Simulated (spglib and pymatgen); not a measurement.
An unreduced description of a crystal follows.

```cif
data_Mn6Sc4Si2
_chemical_formula_sum 'Mn6 Sc4 Si2'
_space_group_name_H-M_alt 'P 1'
_space_group_IT_number 1
_cell_length_a 4.89173
_cell_length_b 9.44209
_cell_length_c 8.07614
_cell_angle_alpha 31.203
_cell_angle_beta 90.000
_cell_angle_gamma 74.987
loop_
_space_group_symop_operation_xyz
  'x, y, z'
loop_
_atom_site_label
_atom_site_type_symbol
_atom_site_fract_x
_atom_site_fract_y
_atom_site_fract_z
_atom_site_occupancy
Mn1 Mn 0.47332 0.26256 0.54026 1
Mn2 Mn 0.00054 0.73534 0.06748 1
Mn3 Mn 0.64906 0.91108 0.39174 1
Mn4 Mn 0.64906 0.43830 0.86452 1
Mn5 Mn 0.00054 0.26256 0.54026 1
Mn6 Mn 0.17628 0.91108 0.39174 1
Sc1 Sc 0.15814 0.42015 0.06635 1
Sc2 Sc 0.15814 0.42015 0.69899 1
Sc3 Sc 0.49147 0.75349 0.23301 1
Sc4 Sc 0.49147 0.75349 0.86565 1
Si1 Si 0.82480 0.08682 0.46600 1
Si2 Si 0.82480 0.08682 0.96600 1
```

Q: Find the space group, the conventional cell and the occupied Wyckoff positions.

A: Hexagonal, point group 6/mmm, Pearson symbol hP12; the primitive cell holds 12 atoms. Sites, in one of the equivalent choices of origin:

Space group P6₃/mmc (No. 194); a = 4.892 Å, b = 4.892 Å, c = 8.076 Å, α = 90.00°, β = 90.00°, γ = 120.00°

| atom | site | symmetry | x | y | z |
|---|---|---|---|---|---|
| Sc | 4f | 3m. | 0.6667 | 0.3333 | 0.0663 |
| Mn | 6h | mm2 | 0.1757 | 0.3515 | 0.2500 |
| Si | 2a | -3m. | 0.0000 | 0.0000 | 0.0000 |

Coordinates from mp-1209009 of the Materials Project (computed, not measured). Analysis: spglib and pymatgen, 0.01 Å.
